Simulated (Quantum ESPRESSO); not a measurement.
Habitual settings against a tight run: VH2 (P1, 3 atoms in the cell)

Self-consistent single point.

```
VH2
1.0
    0.00000     2.09758     2.09758
    2.09758     0.00000     2.09758
    2.09758     2.09758     0.00000
V H
1 2
Direct
  0.99032   0.00615   0.99325
  0.74703   0.75128   0.75604
  0.26265   0.24257   0.25071
```

Method: PBEsol, GBRV 1.5 ultrasoft (PBESOL) pseudopotentials (plane waves; Quantum ESPRESSO).

Base settings: ecutwfc = 50 Ry; ecutrho = 400 Ry; occupations = smearing; smearing = marzari-vanderbilt; degauss = 0.019992 Ry; potentials = {V: v_pbesol_v1.4.uspp.F.UPF, H: h_pbesol_v1.4.uspp.F.UPF}; K_POINTS = automatic 13 13 13 0 0 0; conv_thr = 1e-11 Ry.

Tight run (finer mesh or higher cutoff; not a proven limit): ecutwfc: 50 Ry → 70 Ry; ecutrho: 400 Ry → 560 Ry; conv_thr: 1e-11 Ry → 7.3e-11 Ry; K_POINTS: automatic 13 13 13 0 0 0 → automatic 18 18 18 0 0 0. It gave Fermi level (on the code's own zero) 13.82 eV; pressure -3.96 GPa; largest force (vector length) 0.533 eV/Å.

Quick runs, as changes from the base:
- A: the base itself
- B: pseudopotentials: {V: v_pbesol_v1.4.uspp.F.UPF, H: h_pbesol_v1.4.uspp.F.UPF} → {V: v_lda_v1.4.uspp.F.UPF, H: h_lda_v1.4.uspp.F.UPF}; K_POINTS: automatic 13 13 13 0 0 0 → automatic 4 4 4 0 0 0 [LDA (PZ)]
- C: ecutwfc: 50 Ry → 30 Ry; ecutrho: 400 Ry → 240 Ry; pseudopotentials: {V: v_pbesol_v1.4.uspp.F.UPF, H: h_pbesol_v1.4.uspp.F.UPF} → {V: v_lda_v1.4.uspp.F.UPF, H: h_lda_v1.4.uspp.F.UPF}; K_POINTS: automatic 13 13 13 0 0 0 → automatic 1 1 1 0 0 0 [LDA (PZ)]
- D: ecutwfc: 50 Ry → 35 Ry; ecutrho: 400 Ry → 280 Ry; K_POINTS: automatic 13 13 13 0 0 0 → automatic 4 4 4 0 0 0
- E: ecutwfc: 50 Ry → 25 Ry; ecutrho: 400 Ry → 200 Ry; conv_thr: 1e-11 Ry → 7.3e-06 Ry; pseudopotentials: {V: v_pbesol_v1.4.uspp.F.UPF, H: h_pbesol_v1.4.uspp.F.UPF} → {V: v_lda_v1.4.uspp.F.UPF, H: h_lda_v1.4.uspp.F.UPF}; K_POINTS: automatic 13 13 13 0 0 0 → automatic 8 8 8 0 0 0 [LDA (PZ)]
- F: ecutwfc: 50 Ry → 30 Ry; ecutrho: 400 Ry → 240 Ry; smearing: marzari-vanderbilt → fermi-dirac; degauss: 0.019992 Ry → 0.0099958 Ry; K_POINTS: automatic 13 13 13 0 0 0 → automatic 6 6 6 0 0 0

Energies are extrapolated to zero smearing width, which holds to low order in the width alone (under cold and Methfessel-Paxton smearing the free energy itself is taken).

Dashes: energy of B, C, E, another energy zero; pressure of E, not trusted under this conv_thr with d or f elements.

† marks runs with another functional, U, potentials or spin treatment: their distance from the tight run is not a convergence error alone.

The count of work is k-points × plane waves × bands × iterations; it is no time. 

The starting cell comes from a database of computed structures (which also holds hypothetical and non-ambient phases and stackings), without a prior relaxation at this level. Its atoms were displaced at random from the sites of space group no. 225. Spin polarisation is off. In the base run, with a pressure of about -4 GPa the cell is away from its equilibrium volume at this level.

```
run  energy less tight (meV/atom)  pressure less tight (GPa)  largest miss in a force vector (eV/Å)  count of work / tight
---  ----------------------------  -------------------------  -------------------------------------  ---------------------
A                             0.6                       0.01                                  0.000                   0.25
B†                              –                      -1.83                                  0.050                 0.0074
C†                              –                      39.73                                 17.953                0.00016
D                            41.8                       1.32                                  0.048                 0.0049
E†                              –                          –                                  0.022                  0.011
F                            31.1                      -9.05                                  0.008                  0.012
```

Among the runs at the tight run's level, the energy misses run from 0.6 to 41.8 meV/atom.
